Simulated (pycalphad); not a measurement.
Computed with pycalphad from the COST 507 light-alloy database (1999), at 1 atm. These are 1990s assessments: newer ones move some temperatures and phases. Amounts are mole fractions of atoms.

**Question.** Give the equilibrium state of Ta-0.23Al (at.%) at 227 °C.

**Answer.** 
```
T = 500.00 K, P = 101325 Pa, N = 1 mol of atoms
G = -22348 J/mol, H = 5021 J/mol, S = 54.74 J/(mol K)  (SER reference)
chemical potentials (J/mol): Ta -22187, Al -92071
phase             fraction      x(Ta)      x(Al)
BCC_A2              0.9940     0.9993   0.000709
SIGMA               0.0060     0.7333     0.2667
```

Database names, with the compositions (at.%) that they take in these runs: SIGMA: Ta 73 Al 27. BCC_A2 is bcc.
